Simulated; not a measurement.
Job for the program: R-HF/def2-TZVPP on C2H2 (SMILES [C]=C).

Input for the program:
```yaml
crystal:
  periodic: [false, false, false]
  atoms:
    - {symbol: C, position_ang: [-0.43983724, 0.06914705, 0.18328409]}
    - {symbol: C, position_ang: [0.73470820, -0.11550372, -0.30615958]}
    - {symbol: H, position_ang: [-0.58623333, 0.79798746, 0.96153227]}
    - {symbol: H, position_ang: [-1.27024217, -0.50613037, -0.18792199]}
basis:
  gaussian:
    orbitals: def2-TZVPP
hamiltonian:
  xc: {name: HF}
accuracy: high
phonons: {}
scf: {lower_state_search: off}
```

Output:

```
WARN dft: RAYON_NUM_THREADS=1 ignored (pool sized by the plan → 1); use --threads N
Functional definition: HF
these checks for a lower state are left out or cut short: stability, starts, cluster_reference, orbital_swaps, neighbouring_geometries, increment
integrals: 0.09 GiB planned
1596 factors; integrals over basis functions are off by at most 1.8e-9 eV
mean field: 0.17 GiB planned
mean field evaluation 1: about -2088.2184 eV, gradient 2.2e1 eV
mean field evaluation 2: about -2088.2189 eV, gradient 2.2e1 eV
mean field evaluation 4: about -2089.7005 eV, gradient 2.6e0 eV
mean field evaluation 8: about -2089.7446 eV, gradient 9.6e-2 eV
mean field -2089.74469461 eV, -76.7967010470 hartree, gradient 1.7e-8 eV, S^2 0.000000; 0 other end points of the search recorded, 0 dependent functions left out
the calculation of the forces begins
reference -2089.74469461 eV, -76.7967010470 hartree; 7, 7 occupied and 83, 83 virtual orbitals, 1596 factors
these checks for a lower state are left out or cut short: stability, starts, cluster_reference, orbital_swaps, neighbouring_geometries, increment
integrals: 0.09 GiB planned
1596 factors; integrals over basis functions are off by at most 1.8e-9 eV
mean field: 0.17 GiB planned
mean field evaluation 16: about -2089.7445 eV, gradient 1.1e-4 eV
mean field -2089.74452813 eV, -76.7966949291 hartree, gradient 3.3e-8 eV, S^2 0.000000; 0 other end points of the search recorded, 0 dependent functions left out
the calculation of the forces begins
reference -2089.74452813 eV, -76.7966949291 hartree; 7, 7 occupied and 83, 83 virtual orbitals, 1596 factors
these checks for a lower state are left out or cut short: stability, starts, cluster_reference, orbital_swaps, neighbouring_geometries, increment
integrals: 0.09 GiB planned
1596 factors; integrals over basis functions are off by at most 1.8e-9 eV
mean field: 0.17 GiB planned
mean field -2089.74452762 eV, -76.7966949104 hartree, gradient 3.3e-8 eV, S^2 0.000000; 0 other end points of the search recorded, 0 dependent functions left out
the calculation of the forces begins
reference -2089.74452762 eV, -76.7966949104 hartree; 7, 7 occupied and 83, 83 virtual orbitals, 1596 factors
these checks for a lower state are left out or cut short: stability, starts, cluster_reference, orbital_swaps, neighbouring_geometries, increment
integrals: 0.09 GiB planned
1596 factors; integrals over basis functions are off by at most 1.8e-9 eV
mean field: 0.17 GiB planned
mean field -2089.74461804 eV, -76.7966982330 hartree, gradient 2.5e-8 eV, S^2 0.000000; 0 other end points of the search recorded, 0 dependent functions left out
the calculation of the forces begins
reference -2089.74461804 eV, -76.7966982330 hartree; 7, 7 occupied and 83, 83 virtual orbitals, 1596 factors
these checks for a lower state are left out or cut short: stability, starts, cluster_reference, orbital_swaps, neighbouring_geometries, increment
integrals: 0.09 GiB planned
1596 factors; integrals over basis functions are off by at most 1.8e-9 eV
mean field: 0.17 GiB planned
mean field evaluation 32: about -2089.7442 eV, gradient 1.4e-1 eV
mean field -2089.74461804 eV, -76.7966982332 hartree, gradient 2.4e-8 eV, S^2 0.000000; 0 other end points of the search recorded, 0 dependent functions left out
the calculation of the forces begins
reference -2089.74461804 eV, -76.7966982332 hartree; 7, 7 occupied and 83, 83 virtual orbitals, 1596 factors
these checks for a lower state are left out or cut short: stability, starts, cluster_reference, orbital_swaps, neighbouring_geometries, increment
integrals: 0.09 GiB planned
1596 factors; integrals over basis functions are off by at most 1.8e-9 eV
mean field: 0.17 GiB planned
mean field -2089.74457966 eV, -76.7966968228 hartree, gradient 1.5e-8 eV, S^2 0.000000; 0 other end points of the search recorded, 0 dependent functions left out
the calculation of the forces begins
reference -2089.74457966 eV, -76.7966968228 hartree; 7, 7 occupied and 83, 83 virtual orbitals, 1596 factors
these checks for a lower state are left out or cut short: stability, starts, cluster_reference, orbital_swaps, neighbouring_geometries, increment
integrals: 0.09 GiB planned
1596 factors; integrals over basis functions are off by at most 1.8e-9 eV
mean field: 0.17 GiB planned
mean field -2089.74457863 eV, -76.7966967848 hartree, gradient 2.8e-8 eV, S^2 0.000000; 0 other end points of the search recorded, 0 dependent functions left out
the calculation of the forces begins
reference -2089.74457863 eV, -76.7966967848 hartree; 7, 7 occupied and 83, 83 virtual orbitals, 1596 factors
these checks for a lower state are left out or cut short: stability, starts, cluster_reference, orbital_swaps, neighbouring_geometries, increment
integrals: 0.09 GiB planned
1596 factors; integrals over basis functions are off by at most 1.8e-9 eV
mean field: 0.17 GiB planned
mean field -2089.74468575 eV, -76.7967007215 hartree, gradient 2.2e-8 eV, S^2 0.000000; 0 other end points of the search recorded, 0 dependent functions left out
the calculation of the forces begins
reference -2089.74468575 eV, -76.7967007215 hartree; 7, 7 occupied and 83, 83 virtual orbitals, 1596 factors
these checks for a lower state are left out or cut short: stability, starts, cluster_reference, orbital_swaps, neighbouring_geometries, increment
integrals: 0.09 GiB planned
1596 factors; integrals over basis functions are off by at most 1.8e-9 eV
mean field: 0.17 GiB planned
mean field -2089.74468569 eV, -76.7967007191 hartree, gradient 1.6e-8 eV, S^2 0.000000; 0 other end points of the search recorded, 0 dependent functions left out
the calculation of the forces begins
reference -2089.74468569 eV, -76.7967007191 hartree; 7, 7 occupied and 83, 83 virtual orbitals, 1596 factors
Total energy: -2089.74469461 eV, -76.7967010470 hartree
Atom 0 at    -0.439837     0.069147     0.183284 Å, force     0.000014    -0.000002    -0.000006 eV/Å
Atom 1 at     0.734708    -0.115504    -0.306160 Å, force    -0.000022     0.000004     0.000009 eV/Å
Atom 2 at    -0.586233     0.797987     0.961532 Å, force     0.000004    -0.000002    -0.000003 eV/Å
Atom 3 at    -1.270242    -0.506130    -0.187922 Å, force     0.000005     0.000000    -0.000001 eV/Å
Dipole moment:    -0.450936     0.070892     0.187909 e Å
Vibrations: 529.07 913.08 1353.70 1820.81 3273.89 3363.49 cm⁻¹, zero-point energy 0.697661 eV
Checks for a lower state left out: stability, starts, cluster_reference, orbital_swaps, neighbouring_geometries, increment
```

Self-consistency was reached.

Cost: about 20 core-seconds (a rough figure).
